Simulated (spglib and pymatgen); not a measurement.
Space group P-6m2 (No. 187); a = b = 3.1462 Å, c = 10.1216 Å, α = β = 90.00°, γ = 120.00°

| atom | site | symmetry | x | y | z |
|---|---|---|---|---|---|
| Li | 1f | -6m2 | 0.6667 | 0.3333 | 0.5000 |
| Mg | 1e | -6m2 | 0.6667 | 0.3333 | 0.0000 |
| Mg | 2g | 3m. | 0.0000 | 0.0000 | 0.2574 |

The cell is strained by +3 % along [001]; perpendicular directions and fractional coordinates are kept.

Problem. Which space group has the crystal after this change?

Solution. Hexagonal, point group -6m2 (order 12, from 12), Pearson symbol hP4. Sites in one of the equivalent settings:

Space group P-6m2 (No. 187); a = 3.146 Å, b = 3.146 Å, c = 10.425 Å, α = 90.00°, β = 90.00°, γ = 120.00°

```tsv
atom	site	symmetry	x	y	z
Li	1f	-6m2	0.6667	0.3333	0.5000
Mg	1e	-6m2	0.6667	0.3333	0.0000
Mg	2g	3m.	0.0000	0.0000	0.2574
```

Coordinates from mp-1094665 of the Materials Project (computed, not measured). (spglib and pymatgen; tolerance 0.01 Å.)
